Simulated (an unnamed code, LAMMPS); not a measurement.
# Relaxing a frame of liquid (Rb,Na,K)F from 1000 K (88 atoms), part 2 of 3

Wanted: the relaxed structure of a frame of liquid (Rb,Na,K)F from 1000 K (88 atoms) and its electronic structure.

unnamed code; Kohn-Sham DFT, PBE, PAW (set soft_2), plane waves.

The cell: 20 Rb, 11 Na, 13 K and 44 F. The network of bonds at the start is that of the classical potential that made the cell. The ion parameters were fitted for water, not for melts. The Brillouin zone is sampled at Γ only, in a cell whose shortest periodic width is 13 Å.

So far. Step 3 (Single point at the start): The r.m.s. force component of 0.31 eV/Å and the pressure of -2.1 GPa set the starting point.

### 4. Relaxation

The atoms are relaxed in the fixed cell, aiming at the force tolerance of the input.

input.yaml reads:

```yaml
crystal:
  lattice:
    - [13.2263, 0.0, 0.0]
    - [0.0, 13.2263, 0.0]
    - [0.0, 0.0, 13.2263]
  atoms:
    [... the 88 atom lines of step 3 ...]
kpoints:
  mp_grid: { grid: [1, 1, 1] }
hamiltonian:
  xc: pbe
scf:
  occupations: { method: gaussian, width: 0.05 }
output:
  forces: true
relax:
  f_tol: 0.03
  max_steps: 178
```

Launch:

```console
$ dft run input.yaml --threads 4 --pin off --max-ram 8192MiB --backend cpu --events-out ev --progress --plain --runs-dir out
```

Numbers of over 12 decimals in the logs are rounded to 6 here.

What it wrote:

```text
[...]
Crystal: 88 atoms, lattice volume = 2313.743 Å³
Basis set: ecut = 420 eV, 45145 PW (Γ), exchange–correlation on 180×180×180 points (8 copies of the dense FFT grid, shifted against one another)
Bands: 440, of which v1, the nominal top of the filled ones, is band 352 counted from 1 (351 counted from 0)
Symmetry: 1 space group operations
[...]
k-points: 1
[...]
SCF iter   1: F=—  HF=-137350.724038 eV  |F-HF|=—  |Δ(HF+E_count)|=         —  Δρ=1.08e-3  dr2=4.49e-2  ethr=1.77e-3  ⟨swp⟩=6.0  Hψ=1883  notcnv=0  defer=61
[...]
SCF iter   6: F=-137350.721742 eV  HF=-137350.721749 eV  |F-HF|=6.44e-6  |Δ(HF+E_count)|=   1.94e-6  Δρ=2.86e-5  dr2=1.37e-5  ethr=3.20e-9  ⟨swp⟩=5.0  Hψ=1174  notcnv=0
SCF 1 converged in 6 iterations: F = -137350.721742 eV  dr2 = 1.37e-5
[...]
relax step   1: F+E_penalty+E_count = -137350.72174238 eV  Δ(F+E_penalty+E_count) = +0.000e0 eV  max|allowed force component| = 8.443e-1 eV/Å  Δτ_max = 0.0000 Å  (6 SCF iters, dr2 threshold 2.25e-5 eV, accepted)
[...]
relax step   2: F+E_penalty+E_count = -137354.03896985 eV  Δ(F+E_penalty+E_count) = -3.317e0 eV  max|allowed force component| = 5.190e-1 eV/Å  Δτ_max = 0.1950 Å  (7 SCF iters, dr2 threshold 4.46e-5 eV, accepted)
[...]
relax step   3: F+E_penalty+E_count = -137355.59545083 eV  Δ(F+E_penalty+E_count) = -1.556e0 eV  max|allowed force component| = 4.590e-1 eV/Å  Δτ_max = 0.2000 Å  (7 SCF iters, dr2 threshold 1.68e-5 eV, accepted)
relax step   4: F+E_penalty+E_count = -137357.01845876 eV  Δ(F+E_penalty+E_count) = -1.423e0 eV  max|allowed force component| = 2.938e-1 eV/Å  Δτ_max = 0.1961 Å  (7 SCF iters, dr2 threshold 7.96e-5 eV, accepted)
relax step   5: F+E_penalty+E_count = -137357.77088172 eV  Δ(F+E_penalty+E_count) = -7.524e-1 eV  max|allowed force component| = 2.281e-1 eV/Å  Δτ_max = 0.1924 Å  (7 SCF iters, dr2 threshold 3.54e-5 eV, accepted)
relax step   6: F+E_penalty+E_count = -137358.17561532 eV  Δ(F+E_penalty+E_count) = -4.047e-1 eV  max|allowed force component| = 2.347e-1 eV/Å  Δτ_max = 0.1924 Å  (7 SCF iters, dr2 threshold 2.13e-5 eV, accepted)
relax step   7: F+E_penalty+E_count = -137358.47630519 eV  Δ(F+E_penalty+E_count) = -3.007e-1 eV  max|allowed force component| = 2.074e-1 eV/Å  Δτ_max = 0.1951 Å  (6 SCF iters, dr2 threshold 3.32e-5 eV, accepted)
relax step   8: F+E_penalty+E_count = -137358.84346680 eV  Δ(F+E_penalty+E_count) = -3.672e-1 eV  max|allowed force component| = 1.353e-1 eV/Å  Δτ_max = 0.2000 Å  (7 SCF iters, dr2 threshold 3.36e-5 eV, accepted)
relax step   9: F+E_penalty+E_count = -137359.05213436 eV  Δ(F+E_penalty+E_count) = -2.087e-1 eV  max|allowed force component| = 1.350e-1 eV/Å  Δτ_max = 0.1949 Å  (7 SCF iters, dr2 threshold 7.78e-6 eV, accepted)
relax step  10: F+E_penalty+E_count = -137359.17742738 eV  Δ(F+E_penalty+E_count) = -1.253e-1 eV  max|allowed force component| = 1.092e-1 eV/Å  Δτ_max = 0.2000 Å  (7 SCF iters, dr2 threshold 7.75e-6 eV, accepted)
relax step  11: F+E_penalty+E_count = -137359.27935313 eV  Δ(F+E_penalty+E_count) = -1.019e-1 eV  max|allowed force component| = 7.754e-2 eV/Å  Δτ_max = 0.1953 Å  (7 SCF iters, dr2 threshold 7.82e-6 eV, accepted)
relax step  12: F+E_penalty+E_count = -137359.37562189 eV  Δ(F+E_penalty+E_count) = -9.627e-2 eV  max|allowed force component| = 5.280e-2 eV/Å  Δτ_max = 0.2000 Å  (8 SCF iters, dr2 threshold 3.03e-6 eV, accepted)
relax step  13: F+E_penalty+E_count = -137359.45803290 eV  Δ(F+E_penalty+E_count) = -8.241e-2 eV  max|allowed force component| = 9.690e-2 eV/Å  Δτ_max = 0.1953 Å  (8 SCF iters, dr2 threshold 1.29e-6 eV, accepted)
relax step  14: F+E_penalty+E_count = -137359.51449298 eV  Δ(F+E_penalty+E_count) = -5.646e-2 eV  max|allowed force component| = 9.025e-2 eV/Å  Δτ_max = 0.1952 Å  (8 SCF iters, dr2 threshold 4.35e-6 eV, accepted)
relax step  15: F+E_penalty+E_count = -137359.58868228 eV  Δ(F+E_penalty+E_count) = -7.419e-2 eV  max|allowed force component| = 6.811e-2 eV/Å  Δτ_max = 0.2000 Å  (7 SCF iters, dr2 threshold 7.07e-6 eV, accepted)
relax step  16: F+E_penalty+E_count = -137359.64639125 eV  Δ(F+E_penalty+E_count) = -5.771e-2 eV  max|allowed force component| = 5.505e-2 eV/Å  Δτ_max = 0.1976 Å  (8 SCF iters, dr2 threshold 2.64e-6 eV, accepted)
relax step  17: F+E_penalty+E_count = -137359.69831212 eV  Δ(F+E_penalty+E_count) = -5.192e-2 eV  max|allowed force component| = 5.552e-2 eV/Å  Δτ_max = 0.1976 Å  (8 SCF iters, dr2 threshold 1.73e-6 eV, accepted)
relax step  18: F+E_penalty+E_count = -137359.74013643 eV  Δ(F+E_penalty+E_count) = -4.182e-2 eV  max|allowed force component| = 3.921e-2 eV/Å  Δτ_max = 0.1966 Å  (8 SCF iters, dr2 threshold 2.01e-6 eV, accepted)
relax step  19: F+E_penalty+E_count = -137359.75121794 eV  Δ(F+E_penalty+E_count) = -1.108e-2 eV  max|allowed force component| = 1.573e-1 eV/Å  Δτ_max = 0.1949 Å  (9 SCF iters, accepted)
relax step  20: F+E_penalty+E_count = -137359.80496251 eV  Δ(F+E_penalty+E_count) = -5.374e-2 eV  max|allowed force component| = 3.611e-2 eV/Å  Δτ_max = 0.2000 Å  (7 SCF iters, dr2 threshold 1.23e-5 eV, accepted)
relax step  21: F+E_penalty+E_count = -137359.83520848 eV  Δ(F+E_penalty+E_count) = -3.025e-2 eV  max|allowed force component| = 3.580e-2 eV/Å  Δτ_max = 0.1923 Å  (9 SCF iters, accepted)
relax step  22: F+E_penalty+E_count = -137359.82147878 eV  Δ(F+E_penalty+E_count) = +1.373e-2 eV  max|allowed force component| = 2.938e-1 eV/Å  Δτ_max = 0.1924 Å  (10 SCF iters, rejected (line search))
relax step  23: F+E_penalty+E_count = -137359.86284179 eV  Δ(F+E_penalty+E_count) = -2.763e-2 eV  max|allowed force component| = 2.057e-2 eV/Å  Δτ_max = 0.0962 Å  (9 SCF iters, accepted)
relax step  24: F+E_penalty+E_count = -137359.88459138 eV  Δ(F+E_penalty+E_count) = -2.175e-2 eV  max|allowed force component| = 2.996e-2 eV/Å  Δτ_max = 0.0973 Å  (9 SCF iters, accepted)
relax step  25: F+E_penalty+E_count = -137359.90925873 eV  Δ(F+E_penalty+E_count) = -2.467e-2 eV  max|allowed force component| = 6.895e-2 eV/Å  Δτ_max = 0.1482 Å  (9 SCF iters, accepted)
relax step  26: F+E_penalty+E_count = -137359.94201818 eV  Δ(F+E_penalty+E_count) = -3.276e-2 eV  max|allowed force component| = 1.219e-1 eV/Å  Δτ_max = 0.1942 Å  (8 SCF iters, dr2 threshold 4.75e-6 eV, accepted)
relax step  27: F+E_penalty+E_count = -137359.96803309 eV  Δ(F+E_penalty+E_count) = -2.601e-2 eV  max|allowed force component| = 9.837e-2 eV/Å  Δτ_max = 0.1490 Å  (7 SCF iters, dr2 threshold 1.49e-5 eV, accepted)
relax step  28: F+E_penalty+E_count = -137360.00904962 eV  Δ(F+E_penalty+E_count) = -4.102e-2 eV  max|allowed force component| = 9.289e-2 eV/Å  Δτ_max = 0.0876 Å  (7 SCF iters, dr2 threshold 6.30e-6 eV, accepted)
relax step  29: F+E_penalty+E_count = -137360.06547732 eV  Δ(F+E_penalty+E_count) = -5.643e-2 eV  max|allowed force component| = 5.756e-2 eV/Å  Δτ_max = 0.2000 Å  (8 SCF iters, dr2 threshold 5.62e-6 eV, accepted)
relax step  30: F+E_penalty+E_count = -137360.12046330 eV  Δ(F+E_penalty+E_count) = -5.499e-2 eV  max|allowed force component| = 4.351e-2 eV/Å  Δτ_max = 0.1985 Å  (8 SCF iters, dr2 threshold 1.27e-6 eV, accepted)
relax step  31: F+E_penalty+E_count = -137360.15438629 eV  Δ(F+E_penalty+E_count) = -3.392e-2 eV  max|allowed force component| = 8.340e-2 eV/Å  Δτ_max = 0.1965 Å  (9 SCF iters, accepted)
relax step  32: F+E_penalty+E_count = -137360.19933852 eV  Δ(F+E_penalty+E_count) = -4.495e-2 eV  max|allowed force component| = 6.684e-2 eV/Å  Δτ_max = 0.2000 Å  (7 SCF iters, dr2 threshold 3.97e-6 eV, accepted)
relax step  33: F+E_penalty+E_count = -137360.22543427 eV  Δ(F+E_penalty+E_count) = -2.610e-2 eV  max|allowed force component| = 5.456e-2 eV/Å  Δτ_max = 0.1939 Å  (7 SCF iters, dr2 threshold 2.87e-6 eV, accepted)
relax step  34: F+E_penalty+E_count = -137360.24416627 eV  Δ(F+E_penalty+E_count) = -1.873e-2 eV  max|allowed force component| = 7.625e-2 eV/Å  Δτ_max = 0.1967 Å  (7 SCF iters, dr2 threshold 1.91e-6 eV, accepted)
relax step  35: F+E_penalty+E_count = -137360.28391171 eV  Δ(F+E_penalty+E_count) = -3.975e-2 eV  max|allowed force component| = 8.237e-2 eV/Å  Δτ_max = 0.1969 Å  (7 SCF iters, dr2 threshold 3.87e-6 eV, accepted)
relax step  36: F+E_penalty+E_count = -137360.34054719 eV  Δ(F+E_penalty+E_count) = -5.664e-2 eV  max|allowed force component| = 4.224e-2 eV/Å  Δτ_max = 0.2000 Å  (7 SCF iters, dr2 threshold 6.78e-6 eV, accepted)
relax step  37: F+E_penalty+E_count = -137360.36495395 eV  Δ(F+E_penalty+E_count) = -2.441e-2 eV  max|allowed force component| = 8.705e-2 eV/Å  Δτ_max = 0.1964 Å  (9 SCF iters, accepted)
relax step  38: F+E_penalty+E_count = -137360.38314505 eV  Δ(F+E_penalty+E_count) = -1.819e-2 eV  max|allowed force component| = 5.518e-2 eV/Å  Δτ_max = 0.2000 Å  (8 SCF iters, dr2 threshold 1.99e-6 eV, accepted)
relax step  39: F+E_penalty+E_count = -137360.39534450 eV  Δ(F+E_penalty+E_count) = -1.220e-2 eV  max|allowed force component| = 4.368e-2 eV/Å  Δτ_max = 0.0768 Å  (8 SCF iters, dr2 threshold 1.22e-6 eV, accepted)
relax step  40: F+E_penalty+E_count = -137360.40327472 eV  Δ(F+E_penalty+E_count) = -7.930e-3 eV  max|allowed force component| = 1.300e-2 eV/Å  Δτ_max = 0.0628 Å  (8 SCF iters, accepted)
[...]
relax step  41: F+E_penalty+E_count = -137360.40479826 eV  Δ(F+E_penalty+E_count) = -1.524e-3 eV  max|allowed force component| = 1.700e-2 eV/Å  Δτ_max = 0.0709 Å  (8 SCF iters, accepted)
SCF converged after 8 iterations
Free energy (F): -137360.404798 eV
[...]
Internal energy: -137360.404798 eV  (E = F + TS)
E sigma→0 (E₀):  -137360.404798 eV
Fermi energy:    2.120721 eV
[...]
--- Forces (eV/Å), atoms counted from 1 ---
  atom   1  Rb     0.00107881    -0.00281519     0.00385652
  atom   2  Rb    -0.00250136    -0.00121633     0.00090752
  atom   3  Rb     0.00373232     0.00429495     0.00244862
  atom   4  Rb    -0.00129724    -0.00718344     0.00452030
  atom   5  Rb     0.00221571    -0.00748352     0.00276412
  atom   6  Rb     0.00743328    -0.00121010    -0.00112603
  atom   7  Rb     0.00262969     0.00111248    -0.00481598
  atom   8  Rb    -0.00628172     0.00071314    -0.00698824
  atom   9  Rb    -0.00510741    -0.00508426    -0.00112565
  atom  10  Rb    -0.00740012    -0.00194813     0.00308218
  atom  11  Rb     0.00985946    -0.00098643     0.00604422
  atom  12  Rb    -0.00185102     0.00243270    -0.00337320
  atom  13  Rb     0.00297733     0.00166868     0.00445527
  atom  14  Rb     0.00405226    -0.00668911     0.00463015
[...]
atom  87  F     -0.00399053     0.00660618     0.00626574
  atom  88  F     -0.00239257     0.01097945    -0.00111583
  max |Σ_I F_I| component: 3.66e-5 eV/Å
--- Relaxed structure (41 steps of the walk, 40 accepted, 0 SCFs on fresh bases) ---
  F+E_penalty+E_count = -137360.40479826 eV   max|allowed force component| = 1.700e-2 eV/Å
  atoms:
    - { symbol: Rb, position: [0.488856, 0.826713, 0.962834] }
    - { symbol: Rb, position: [0.706754, 0.549792, 0.321464] }
    - { symbol: Rb, position: [0.306852, 0.286127, 0.297227] }
    - { symbol: Rb, position: [0.565368, 0.311397, 0.830321] }
[...]
- { symbol: F, position: [0.193965, 0.014347, 0.671512] }
```

Run time: 15 min. Hardware: 4 threads of Arm Neoverse V1, shared host; peak memory 2.9 GiB.

Relaxation path (22 of 41):

```tsv
step	energy less that of the first step (eV)	largest force component (eV/Å)
1	0.0000	0.8443
3	-4.8737	0.4590
5	-7.0491	0.2281
7	-7.7546	0.2074
9	-8.3304	0.1350
11	-8.5576	0.0775
12	-8.6539	0.0528
14	-8.7928	0.0903
16	-8.9246	0.0550
18	-9.0184	0.0392
20	-9.0832	0.0361
22	-9.0997	0.2938
24	-9.1628	0.0300
26	-9.2203	0.1219
28	-9.2873	0.0929
30	-9.3987	0.0435
31	-9.4326	0.0834
33	-9.5037	0.0546
35	-9.5622	0.0824
37	-9.6432	0.0870
39	-9.6736	0.0437
41	-9.6831	0.0170
```

Relaxation step 22 was tried and not accepted.

The atoms that moved most (Å):

```tsv
atom	dx	dy	dz	length
F68	2.100	1.658	0.588	2.739
F60	1.417	0.048	1.771	2.269
K43	-0.748	-1.204	1.045	1.761
Rb7	-0.482	1.562	0.297	1.661
Rb15	-0.745	0.959	-0.929	1.529
Na26	1.054	0.932	0.205	1.422
Rb18	-0.706	-1.200	0.159	1.402
F72	-0.702	-0.843	-0.787	1.350
```

The relaxation changed the energy by -110 meV/atom, and atoms moved by 0.95 Å r.m.s., 2.7 Å at most.

### 5. Distances and neighbours after relaxation

Bonds before and after, by the cutoffs listed below:

```tsv
pair	bonds before	bonds after	mean before (Å)	mean after (Å)	spread before (Å)	spread after (Å)
F-Rb	107	102	3.030	2.889	0.274	0.183
F-K	63	62	2.818	2.683	0.236	0.132
F-Na	43	47	2.466	2.319	0.183	0.097
```

Density 2.37 g/cm³, 26.29 Å³ an atom.

Pair distribution functions g(r), in bins of 0.2 Å:

```tsv
r (Å)	total	F-F	F-Rb	F-K	F-Na	Rb-Rb	Rb-K
2.10	0.05	0.00	0.00	0.00	0.40	0.00	0.00
2.30	1.65	0.00	0.00	0.00	13.14	0.00	0.00
2.50	0.87	0.00	0.00	3.68	2.58	0.00	0.00
2.70	2.58	0.00	5.03	9.23	0.54	0.00	0.00
2.90	1.38	0.00	5.71	0.57	0.00	0.00	0.00
3.10	0.55	0.49	1.31	0.35	0.00	0.00	0.00
3.30	0.74	1.72	0.68	0.15	0.00	0.00	0.31
3.50	1.19	2.39	0.17	0.13	0.30	0.00	2.02
3.70	1.09	1.88	0.00	0.12	0.00	1.32	2.85
3.90	1.29	1.69	0.55	0.74	0.26	3.63	2.09
4.10	0.92	1.13	0.25	0.47	0.45	2.48	2.34
4.30	0.60	0.88	0.28	0.44	0.10	0.49	0.58
4.50	0.93	0.94	0.67	0.80	0.84	1.83	1.04
4.70	0.95	1.22	0.70	0.81	1.03	1.03	1.45
4.90	0.97	1.00	0.61	0.94	1.58	0.75	0.74
5.10	1.04	0.84	0.96	0.99	1.98	0.70	0.69
5.30	1.13	1.02	1.30	1.32	1.62	1.15	0.76
5.50	1.07	0.72	1.21	1.65	1.33	1.07	1.05
5.70	1.28	0.91	1.73	2.04	1.70	1.13	0.77
5.90	0.93	0.71	1.26	1.12	1.04	1.07	0.71
6.10	1.00	0.67	1.27	1.47	1.28	0.37	0.38
6.30	0.75	0.77	1.05	0.73	0.53	0.81	0.45
6.50	0.99	1.10	1.06	1.23	0.77	0.54	0.92
```

Bonds by pair of elements; cutoffs follow the first minimum of g(r), held within bounds set by covalent radii, and pairs that aren't listed don't count as bonded:

```tsv
pair A-B	cutoff (Å)	bonds	mean length (Å)	spread (Å)	shortest (Å)	B about A	A about B
F-Rb	3.68	102	2.89	0.183	2.65	2.32	5.1
F-K	3.38	62	2.68	0.132	2.53	1.41	4.77
F-Na	2.97	47	2.32	0.097	2.17	1.07	4.27
```

How many atoms have how many bonded neighbours:

```tsv
element	mean	3	4	5	6
F	4.79	0	16	21	7
K	4.77	0	4	8	1
Na	4.27	0	8	3	0
Rb	5.1	1	3	9	7
```

Bond angles (no mean is given where the spread exceeds 20°):

```tsv
angle	count	mean (°)	spread (°)
F-Rb-F	216	-	-
K-F-Rb	126	-	-
F-K-F	119	-	-
Rb-F-Rb	93	-	-
Na-F-Rb	82	-	-
```

Bond length by coordination (bonds to H left out):

```tsv
element	coordination	atoms	mean bond length (Å)
F	4	16	2.62
F	5	21	2.70
F	6	7	2.82
K	4	4	2.62
K	5	8	2.69
K	6	1	2.81
Na	4	8	2.28
Na	5	3	2.40
Rb	3	1	2.71
Rb	4	3	2.80
Rb	5	9	2.89
Rb	6	7	2.92
```

For some of the pairs, g(r) has its first main peak near 3.5 Å (F-F), 2.8 Å (F-Rb), 2.6 Å (F-K), 2.3 Å (F-Na), 3.9 Å (Rb-Rb) and 3.7 Å (Rb-K). By these cutoffs 48 % of F atoms have 5, 62 % of K atoms have 5, 73 % of Na atoms have 4 and 45 % of Rb atoms have 5 bonded neighbours.

[end of part 2 of 3]

[Logs are printed without paths, hosts, clocks, repeated set-up lines and the standing remarks that a program may print on its own settings, such as how far it seeks lower states.]

[Hosts, paths, dates, database ids (printed as entryN), source tags and the programs' standing remarks are cut or masked in the printed files.]
